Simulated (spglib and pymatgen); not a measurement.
The cell below is in an arbitrary setting: basis, origin, orientation and order of atoms are not standard.

```
BaYbFe4O7
1.0
    5.23750     2.55684    -6.97996
    1.15297    -6.15204    -1.38842
   -0.51065     4.29384    -4.73358
Ba Fe O Yb
1 4 7 1
Direct
  0.10836   0.17316   0.03094
  0.21396   0.41193   0.53593
  0.71895   0.45697   0.04853
  0.76399   0.88935   0.48091
  0.73654   0.93439   0.05839
  0.12661   0.59052   0.99278
  0.61292   0.67316   0.52182
  0.67275   0.17150   0.48480
  0.60836   0.17316   0.03094
  0.54563   0.75580   0.15806
  0.08845   0.17482   0.48812
  0.10380   0.67316   0.54006
  0.35836   0.67316   0.03094
```

What is the symmetry of this crystal? Give space group, standard cell and sites.

Tetragonal, point group -4, Pearson symbol tI26; the primitive cell holds 13 atoms. Sites, in one of the equivalent choices of origin:

Space group I-4 (No. 82); a = 6.4300 Å, b = 6.4300 Å, c = 9.0404 Å, α = 90.00°, β = 90.00°, γ = 90.00°

```
atom  site  symmetry       x       y       z
----  ----  --------  ------  ------  ------
Ba      2d      -4..  0.5000  0.0000  0.2500
Yb      2a      -4..  0.0000  0.0000  0.0000
Fe      8g         1  0.0225  0.2387  0.3831
O       8g         1  0.7079  0.2095  0.0222
O       4e       2..  0.0000  0.0000  0.2546
O       2c      -4..  0.0000  0.5000  0.2500
```

Structure: Materials Project mp-1104863, relaxed with DFT. (spglib and pymatgen; tolerance 0.01 Å.)
